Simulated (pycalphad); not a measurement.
# Freezing of Al-Zn alloys with rising Zn

CALPHAD calculation (pycalphad, COST 507 light-alloy database (1999)), 1 atm. These are 1990s assessments: newer ones move some temperatures and phases. Phase fractions are per mole of atoms.

Scheil-Gulliver runs (no diffusion in the solid, steps of 2 K) beside full equilibrium.

```csv
alloy,liquidus (°C),"Scheil, half solid (°C)","Scheil, 80 % solid (°C)","Scheil, invariant end (°C)",liquid left at that end,equilibrium solidus (°C)
Al-18.67Zn (at.%),596,569,516,381,0.06,517
Al-24.9Zn (at.%),?,?,?,381,?,?
Al-37.35Zn (at.%),545,497,393,381,0.18,450
```

### Question
Complete the blanks.

### Answer

- Al-24.9Zn (at.%), liquidus (°C): 578
- Al-24.9Zn (at.%), Scheil, half solid (°C): 544
- Al-24.9Zn (at.%), Scheil, 80 % solid (°C): 472
- Al-24.9Zn (at.%), liquid left at that end: 0.09
- Al-24.9Zn (at.%), equilibrium solidus (°C): 485
